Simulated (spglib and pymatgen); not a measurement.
Space group Pmmn, origin choice 1 (No. 59); a = 3.7498 Å, b = 25.9264 Å, c = 7.6629 Å, α = β = γ = 90.00°

```
atom  site  symmetry       x       y       z
----  ----  --------  ------  ------  ------
Hf      4e       m..  0.0000  0.0664  0.7409
Hf      2a       mm2  0.0000  0.0000  0.0736
Hf      4e       m..  0.5000  0.3019  0.0576
Hf      4e       m..  0.5000  0.0985  0.0593
Hf      2b       mm2  0.5000  0.0000  0.4548
Fe      2b       mm2  0.0000  0.5000  0.2026
Te      4e       m..  0.0000  0.3446  0.2954
Te      4e       m..  0.0000  0.0815  0.3525
Te      4e       m..  0.5000  0.2024  0.2206
```

The cell is strained by -3 % along [001]; perpendicular directions and fractional coordinates are kept.

Problem. Which space group has the crystal after this change?

Solution. Orthorhombic, point group mmm (order 8, from 8), Pearson symbol oP30. Sites in one of the equivalent settings:

Space group Pmmn, origin choice 1 (No. 59); a = 3.750 Å, b = 25.926 Å, c = 7.433 Å, α = β = γ = 90.00°

```
atom  site  symmetry       x       y       z
----  ----  --------  ------  ------  ------
Hf      4e       m..  0.0000  0.0664  0.7409
Hf      2a       mm2  0.0000  0.0000  0.0736
Hf      4e       m..  0.5000  0.3019  0.0576
Hf      4e       m..  0.5000  0.0985  0.0593
Hf      2b       mm2  0.5000  0.0000  0.4548
Fe      2b       mm2  0.0000  0.5000  0.2026
Te      4e       m..  0.0000  0.3446  0.2954
Te      4e       m..  0.0000  0.0815  0.3525
Te      4e       m..  0.5000  0.2024  0.2206
```

Coordinates from mp-623814 of the Materials Project (computed, not measured). Analysis: spglib and pymatgen, 0.01 Å.
